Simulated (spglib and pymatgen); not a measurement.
This cell was written in a non-standard basis with a shifted origin.

```
CELL_PARAMETERS angstrom
     -2.26153    -5.66944     0.00000
      2.26153    -5.66944     0.00000
      4.52307     0.00000     4.20313
ATOMIC_POSITIONS crystal
  Ga 0.45711 0.54715 0.97968
  Ga 0.09481 0.18485 0.47968
  Pr 0.38710 0.47714 0.47968
  Pr 0.16482 0.25486 0.97968
```

Problem. Find the space group, the conventional cell and the occupied Wyckoff positions.

Solution. Orthorhombic, point group mmm, Pearson symbol oS8; the primitive cell holds 4 atoms. Sites, in one of the equivalent choices of origin:

Space group Cmcm (No. 63); a = 4.523 Å, b = 11.339 Å, c = 4.203 Å, α = β = γ = 90.00°

```
atom  site  symmetry       x       y       z
----  ----  --------  ------  ------  ------
Pr      4c       m2m  0.0000  0.1389  0.7500
Ga      4c       m2m  0.0000  0.5689  0.2500
```

Structure: Materials Project mp-11404, relaxed with DFT. Analysis: spglib and pymatgen, 0.01 Å.
